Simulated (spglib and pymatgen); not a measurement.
**Mo$_{3}$S$_{4}$ structure problem**

A powder of Mo3S4 is trigonal.

Simulated powder pattern, Co Kα, λ = 1.79026 Å (kinematic, ideal powder, no thermal factors, no anomalous dispersion; the 18 strongest lines at most, above 1 %, up to 2θ = 90°):

| 2θ (°) | I/Imax (%) |
|---|---|
| 15.86 | 100 |
| 28.30 | 5.6 |
| 35.57 | 13 |
| 39.33 | 27 |
| 40.30 | 12 |
| 45.35 | 6.3 |
| 48.33 | 18 |
| 49.97 | 10 |
| 51.32 | 11 |
| 52.11 | 7.8 |
| 54.32 | 30 |
| 58.92 | 3.8 |
| 60.36 | 4.1 |
| 61.55 | 10 |
| 71.52 | 5.1 |
| 77.02 | 6.7 |
| 83.77 | 5.7 |
| 88.44 | 3.9 |

**Question.** What lattice and cell parameters give these lines?

**Answer.** Centring R, a = b = 9.2889 Å, c = 10.9841 Å, α = β = 90.00°, γ = 120.00°. Lines: 15.86° (1 0 -1 1), 28.30° (0003), 35.57° (3 -1 -2 1)+(2 1 -3 1), 39.33° (3 -2 -1 2)+(1 2 -3 2), 40.30° (1 0 -1 4), 45.35° (2 2 -4 0), 48.33° (4 -3 -1 1)+(1 3 -4 1), 49.97° (0 1 -1 5), 51.32° (3 1 -4 2)+(4 -1 -3 2), 52.11° (2 1 -3 4)+(3 -1 -2 4), 54.32° (2 2 -4 3)+(4 -2 -2 3), 58.92° (5 -2 -3 1)+(3 2 -5 1), 60.36° (3 -2 -1 5)+(1 2 -3 5), 61.55° (5 -3 -2 2)+(2 3 -5 2), 71.52° (3 2 -5 4)+(5 -2 -3 4), 77.02° (4 -2 -2 6)+(2 2 -4 6), 83.77° (6 0 -6 0), 88.44° (4 -3 -1 7)+(1 3 -4 7). The structure behind the pattern has space group R-3, hexagonal axes (No. 148); the lines alone need not fix it.

Structure: Materials Project mp-2164, relaxed with DFT. By spglib and pymatgen, symprec 0.01 Å.
